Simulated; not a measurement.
# Habitual settings against a tight run: Ag₃SbTe₄ (P1, 8 atoms in the cell)

Self-consistent single point.

```
CELL_PARAMETERS angstrom
      5.98547     0.00000     0.00000
      0.00000     5.98547     0.00000
      0.00000     0.00000     5.98547
ATOMIC_POSITIONS crystal
  Ag 0.00560 0.49849 0.50262
  Ag 0.50208 0.99931 0.49992
  Ag 0.50520 0.50173 0.00183
  Sb 0.49255 0.49884 0.49887
  Te 0.49856 0.99755 0.00007
  Te 0.99395 0.50332 0.99817
  Te 0.00146 0.99803 0.49694
  Te 0.00061 0.00273 0.00158
```

Method: PBEsol, PAW files made with PBE (plane waves).

Base settings: basis.ecutwfc = 420 eV; kpoints.mp_grid.grid = 3 3 3; kpoints.mp_grid.shift = 0.5 0.5 0.5; hamiltonian.xc = pbesol; hamiltonian.pseudopotentials = {kind: paw} (the program's default PAW files); scf.occupations.method = cold; scf.occupations.width = 0.1 eV.

Tight run (finer mesh or higher cutoff; not a proven limit): basis.ecutwfc: 420 eV → 590 eV; kpoints.mp_grid.grid: 3 3 3 → 5 5 5; scf.convergence.dr2_threshold: default (1e-07 eV) → 1e-09 eV. It gave Fermi level (on the code's own zero) 10.83 eV; pressure -3.42 GPa; largest force (vector length) 0.146 eV/Å.

Quick runs, as changes from the base:
- A: the base itself
- B: basis.ecutwfc: 420 eV → 295 eV; kpoints.mp_grid.grid: 3 3 3 → 4 4 4; hamiltonian.xc: pbesol → lda; scf.occupations.method: cold → fermi_dirac; scf.occupations.width: 0.1 eV → 0.136 eV; scf.convergence.dr2_threshold: default (1e-07 eV) → 0.0001 eV [LDA (PW92)]
- C: kpoints.mp_grid.grid: 3 3 3 → 4 4 4; hamiltonian.xc: pbesol → lda; scf.occupations.width: 0.1 eV → 0.272 eV [LDA (PW92)]
- D: basis.ecutwfc: 420 eV → 210 eV; kpoints.mp_grid.grid: 3 3 3 → 4 4 4
- E: basis.ecutwfc: 420 eV → 335 eV; kpoints.mp_grid.grid: 3 3 3 → 2 2 2; scf.occupations.width: 0.1 eV → 0.272 eV

Energies are extrapolated to zero smearing width, which holds to low order in the width alone.

Dashes: time of A, D, E, under 30 s; energy of B, C, another energy zero.

† marks runs with another functional, U, potentials or spin treatment: their distance from the tight run is not a convergence error alone.

The count of work is k-points × plane waves × bands × iterations; it is no time. Core times come from one kind of shared machine and are given to one figure; runs under 30 s give none.

Pressures in the table are the program's without its Pulay estimate, at a fixed set of plane waves; the tight run's value above holds the estimate.

The starting cell comes from a database of computed structures (which also holds hypothetical and non-ambient phases and stackings), without a prior relaxation at this level. Its atoms were displaced at random from the sites of space group no. 221. In the base run, with a pressure of about -3 GPa the cell is away from its equilibrium volume at this level. The run gives no clean gap (levels at the Fermi energy touch, overlap or are partly filled at this smearing), which alone does not show that the compound is a metal. Without a gap this mesh is coarse (it stands for a supercell whose shortest vector is 18 Å).

| run | energy less tight (meV/atom) | pressure less tight (GPa) | largest miss in a force vector (eV/Å) | count of work / tight | core time / tight (rough) |
|---|---|---|---|---|---|
| A | -33.9 | -0.04 | 0.087 | 0.092 | – |
| B† | – | -6.32 | 0.050 | 0.100 | 0.2 |
| C† | – | -1.34 | 0.064 | 0.23 | 0.3 |
| D | 4592.4 | -153.43 | 0.234 | 0.084 | – |
| E | 195.5 | 0.54 | 0.209 | 0.023 | – |

Among the runs at the tight run's level, the energy misses run from 33.9 to 4592.4 meV/atom.

Left out of this page: 1 run of the series outside the window shown, repeating another row's setting, or not comparable.

Keys are those of the program.
